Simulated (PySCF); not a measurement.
Gas-phase reaction: 3 SnH3F ⇌ 2 SnH2 + SnF3 + 5 H

Energies from PySCF, thermal terms from the rigid-rotor harmonic-oscillator model, ideal gas at 1 bar. † marks an energy on the PBE0/def2-TZVP geometry and frequencies; other levels use their own. CCSD(T) freezes the core. Open shells (unrestricted): SnF3 (multiplicity 2), H (multiplicity 2); the rest are closed-shell singlets. B3LYP is the form with VWN-RPA correlation. Sn: scalar-relativistic def2 core potential, no spin-orbit coupling. SnH3F, SnH2, SnF3: computed as isolated molecules; such fragments, hydroxides, amides, oligomers or adducts are transient or little studied in the gas. CCSD(T) isn't extrapolated to the basis-set limit; its ΔH°(298 K) is 1292.7 kJ in def2-SVP and 1350.8 kJ in def2-TZVPP. The harmonic model lacks anharmonicity and excited electronic states, which grow with temperature; levels with a mode under 35 cm⁻¹ are left out.

```tsv
level	ΔE electronic, kJ	ΔH°(298 K), kJ	ΔS°(298 K), J/K	ΔG°(1000 K), kJ
B3LYP/def2-TZVP†	1381	1303	555	725
BLYP/def2-TZVP†	1326	1248	555	670
CCSD(T)/def2-TZVPP†	1429	1351	555	773
PBE/def2-SVP	1319	1245	557	665
PBE0/def2-QZVP†	1378	1300	555	722
PBE0/def2-SVP†	1364	1285	555	707
r2SCAN/def2-TZVP†	1397	1319	555	741
LDA/def2-TZVP†	1525	1447	555	869
```
ΔH° is lowest at PBE/def2-SVP and highest at LDA/def2-TZVP†. No reference value is set beside these.
